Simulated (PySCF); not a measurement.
Zn(F)(NH2), SMILES [Zn]([F])[NH2] (H2FNZn), singlet (CAM-B3LYP/def2-SVP optimised geometry):

```
5

Zn    -0.273     0.114     0.000
F     -2.001     0.247     0.000
N      1.525     0.114     0.000
H      2.000    -0.247    -0.823
H      2.001    -0.247     0.823
```

Method: PySCF with CAM-B3LYP/def2-TZVP.

Q: What are the frontier orbital energies and the dipole moment?

A: HOMO-2 -11.74 eV, HOMO-1 -11.74 eV, HOMO -8.83 eV, LUMO -0.12 eV, LUMO+1 0.77 eV; dipole moment 2.71 D.

On the same geometry PBE/def2-TZVP (PySCF) gives HOMO-2 -8.21 eV, HOMO-1 -8.19 eV, HOMO -5.97 eV, LUMO -1.82 eV, LUMO+1 -0.65 eV; dipole moment 2.66 D.

Meta-Löwdin charges at CAM-B3LYP/def2-TZVP: Zn1 1.29, F2 -0.75, N3 -0.99, H4 0.23, H5 0.23.
